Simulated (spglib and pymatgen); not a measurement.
```cif
data_Cr16Ti8
_chemical_formula_sum 'Ti8 Cr16'
_space_group_name_H-M_alt 'Fd-3m :1'
_space_group_IT_number 227
_space_group_name_Hall 'F 4d 2 3 -1d'
_cell_length_a 6.82614
_cell_length_b 6.82614
_cell_length_c 6.82614
_cell_angle_alpha 90.000
_cell_angle_beta 90.000
_cell_angle_gamma 90.000
loop_
_atom_site_label
_atom_site_type_symbol
_atom_site_symmetry_multiplicity
_atom_site_Wyckoff_symbol
_atom_site_fract_x
_atom_site_fract_y
_atom_site_fract_z
_atom_site_occupancy
Ti1 Ti 8 b 0.50000 0.50000 0.50000 1
Cr1 Cr 16 c 0.12500 0.12500 0.12500 1
```

Question: Describe the stacking of atomic layers parallel to (211) and the surface mesh of an ideal cut.

Answer: Surface mesh 4.827 Å × 11.823 Å, angle 90.0°, area 57.07 Å². The stacking repeats (up to a lateral shift) every 1.393 Å. Layers (atoms within 0.1 Å grouped), per mesh:

```tsv
layer	height (Å)	atoms	gap to next (Å)
1	0.00	Cr2	0.70
2	0.70	Cr2 Ti2	0.70
```

Coordinates from mp-1425 of the Materials Project (computed, not measured). By spglib and pymatgen, symprec 0.01 Å.
